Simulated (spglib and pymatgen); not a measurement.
Film: Y(Re2Si)2, P4₂/mnm (No. 136), a = b = 7.3653 Å, c = 4.1332 Å, α = β = γ = 90.00°.

Substrate: MgO, Fm-3m (No. 225), a = b = c = 4.1940 Å, α = β = γ = 90.00°; face (110).

Q: How well do low-index faces of Y(Re2Si)2 match MgO (110)? Give a small common cell within about 3 % in length and 1 % in angle.

A: Several could match; the one computed here: lattice matching after Zur and McGill, cells up to 250 Å², about 3 % in length and 1 % in angle, strain as put on the film; geometry alone, chemistry at the interface ignored.

```csv
film face,film meshes,substrate meshes,area (Å²),side 1 (Å),side 2 (Å),angle (°),strain 1 (%),strain 2 (%)
(001),none,–,–,–,–,–,–,–
(100),2,5,62.2,4.19,14.83,90.0,+1.5,+0.7
(110),2,7,87.1,4.19,20.76,90.0,+1.5,-0.4
(101),2,10,124.4,8.39,14.83,90.0,-0.7,+0.7
```

MgO: The structure is the DFT-relaxed one (GGA, GGA+U or r2SCAN) of Materials Project entry mp-1265.

Coordinates from mp-9906 of the Materials Project (computed, not measured). (spglib and pymatgen; tolerance 0.01 Å.)
